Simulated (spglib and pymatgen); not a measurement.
# Er$_{3}$Ni$_{7}$B$_{2}$: a form to analyse

```
CELL_PARAMETERS angstrom
      5.00663     0.00000     0.00000
     -2.50332     4.33587     0.00000
      0.00000     0.00000    14.11959
ATOMIC_POSITIONS crystal
  Er 0.66667 0.33333 0.96767
  Er 0.33333 0.66667 0.03233
  Er 0.33333 0.66667 0.46767
  Er 0.66667 0.33333 0.53233
  Er 0.33333 0.66667 0.25000
  Er 0.66667 0.33333 0.75000
  Ni 0.16539 0.33078 0.85162
  Ni 0.83461 0.66922 0.14838
  Ni 0.83461 0.16539 0.35162
  Ni 0.16539 0.83461 0.64838
  Ni 0.66922 0.83461 0.85162
  Ni 0.33078 0.16539 0.14838
  Ni 0.83461 0.66922 0.35162
  Ni 0.16539 0.33078 0.64838
  Ni 0.16539 0.83461 0.85162
  Ni 0.83461 0.16539 0.14838
  Ni 0.33078 0.16539 0.35162
  Ni 0.66922 0.83461 0.64838
  Ni 0.00000 0.00000 0.50000
  Ni 0.00000 0.00000 0.00000
  B  0.33333 0.66667 0.75000
  B  0.66667 0.33333 0.25000
  B  0.00000 0.00000 0.25000
  B  0.00000 0.00000 0.75000
```

Problem. Give the reciprocal lattice vectors (with 2π) and the volume of the Brillouin zone.

Solution. rows in 1/Å:
```
1.2550  0.7246  0.0000
0.0000  1.4491  0.0000
0.0000  0.0000  0.4450
```

Zone volume 0.8093 Å⁻³.

Problem. Reduce the Γ-centred 8×8×3 Monkhorst–Pack mesh by symmetry and time reversal: how many points are left?

Solution. 20 of 192.

The structure is the DFT-relaxed one (GGA, GGA+U or r2SCAN) of Materials Project entry mp-17168. By spglib and pymatgen, symprec 0.01 Å.
